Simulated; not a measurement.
Trial structure: C4B2, start arrangement: planar ring, atoms in the order C-C-C-B-C-B.

```xyz
6

C      1.5297     0.0000     0.0000
C      0.7649     1.3248     0.0000
C     -0.7649     1.3248     0.0000
B     -1.5297     0.0000     0.0000
C     -0.7649    -1.3248     0.0000
B      0.7649    -1.3248     0.0000
```
Charge 0, spin multiplicity 1.

Calculation: PBE0-D3(BJ)/def2-TZVP, restricted as run.

After 21 energy evaluations the energy has fallen by 125.7 kcal/mol and the atoms rearrange to a network that is three-dimensional, 7 bonds (2 B with 3 neighbours, 4 C with 2 neighbours). Against the start: Newly counted as bonds: B4–B6 (2.65 → 1.77 Å). The end point (Cs): minimum.

Final geometry:
```xyz
6

C      1.4878     0.1507    -0.1914
C      0.6117     1.0430     0.2322
C     -0.5919     1.3722    -0.1995
B     -1.0864    -0.1009     0.0201
C     -0.8621    -1.4671     0.1126
B      0.4409    -0.9979     0.0260
```

Another start of this set ends 27.8 kcal/mol lower at this level (planar, 9 bonds (1 B with 3 neighbours, 1 B with 5 neighbours, 2 C with 2 neighbours, 2 C with 3 neighbours); C2v). The run left the plane of its flat start without a push: numerical noise or an electronic solution of lower symmetry broke it. The multiplicity was held at 1; other spin states were not compared, and one may lie lower. Bonds are judged by distance (1.2 times the sum of covalent radii, 1.32 for bridging hydrogen, 1.5 where pieces are held stiffly; atoms across a flat four-ring of two O, N, S or halogen bridges, and doubly bridged s-block atoms, are not joined).
